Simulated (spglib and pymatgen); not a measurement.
## YbCu(WO4)2 in P2/c

Space group P2/c (No. 13); a = 5.062 Å, b = 6.035 Å, c = 10.832 Å, α = γ = 90.00°, β = 114.49°

| atom | site | symmetry | x | y | z |
|---|---|---|---|---|---|
| Yb | 2e | 2 | 0.0000 | 0.6551 | 0.2500 |
| Cu | 2f | 2 | 0.5000 | 0.2832 | 0.2500 |
| W | 4g | 1 | 0.2507 | 0.1674 | 0.4954 |
| O | 4g | 1 | 0.2830 | 0.3390 | 0.3588 |
| O | 4g | 1 | 0.1651 | 0.0910 | 0.1066 |
| O | 4g | 1 | 0.2249 | 0.6204 | 0.1076 |
| O | 4g | 1 | 0.3428 | 0.1121 | 0.8987 |

Problem. How many optical modes are there at Γ, of which symmetry, and which show in IR and Raman spectra?

Solution. Point group 2/m, 24 atoms in the primitive cell, 72 modes. Γ = 17Ag + 19Bg + 17Au + 19Bu. Acoustic: Au + 2Bu. IR active: 16Au + 17Bu. Raman active: 17Ag + 19Bg. Silent: none. (Labels as in phonopy's character tables, standard setting.)

Problem. State what symmetry allows for the dielectric, piezoelectric and elastic tensors.

Solution. 
| Property | Result |
|---|---|
| Point group | 2/m |
| Centre of inversion | yes |
| Chiral (Sohncke) group | no |
| Spontaneous polarisation | forbidden |
| Dielectric tensor | 4 independent; non-zero ε11, ε22, ε33, ε13 |
| Piezoelectric tensor | all zero |
| Elastic tensor | 13 independent; non-zero C11, C12, C13, C15, C22, C23, C25, C33, C35, C44, C46, C55, C66 |

(Cartesian frame: b along y, a along x; Voigt indices.)

Structure: Materials Project mp-16867, relaxed with DFT. By spglib and pymatgen, symprec 0.01 Å.
